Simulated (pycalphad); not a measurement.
Source of the numbers: pycalphad with the COST 507 light-alloy database (1999); pressure 1 atm. The database dates from 1999; later assessments differ in places, in temperatures and in the compounds included. Amounts are mole fractions of atoms.

Task: Give the equilibrium state of Al-21.75Cu (at.%) at 560 K.

Result: ALCU_THETA, fraction 0.654, with 33.2 Cu at.%; fcc, fraction 0.346, with 0.17 Cu at.%.

Task: Give the equilibrium state of Al-21.75Cu (at.%) at 840 K.

Result: liquid, fraction 0.956, with 21.3 Cu at.%; ALCU_THETA, fraction 0.044, with 32.1 Cu at.%.

Database names, with the compositions (at.%) that they take in these runs: ALCU_THETA: Al 67 Cu 32.
